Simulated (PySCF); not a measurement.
Gas-phase reaction: 2 SiHF₃ + 2 HF = 2 SiH₂F + 3 F₂

Energies from PySCF (xtb for GFN2), thermal terms from the rigid-rotor harmonic-oscillator model, ideal gas at 1 bar. † marks an energy on the PBE0/def2-TZVP geometry and frequencies; other levels use their own. Open shells (unrestricted): SiH₂F (multiplicity 2); the rest are closed-shell singlets. GFN2 has no spin-polarisation term. SiH₂F: computed as isolated molecules; such fragments, hydroxides, amides, oligomers or adducts are transient or little studied in the gas.

PBE/def2-TZVP† gives ΔH°(298 K) = 2371 kJ.

### Question
What do GFN2-xTB, LDA/def2-TZVP†, PBE0/def2-TZVP give?

### Answer
GFN2-xTB: 2045 kJ; LDA/def2-TZVP†: 2510 kJ; PBE0/def2-TZVP: 2480 kJ. For scale, ΔH°(298 K) is 2371 kJ at this level, 2537 kJ at ωB97M-V/def2-TZVP†, and runs from 2045 to 2663 kJ over the 20 levels computed.
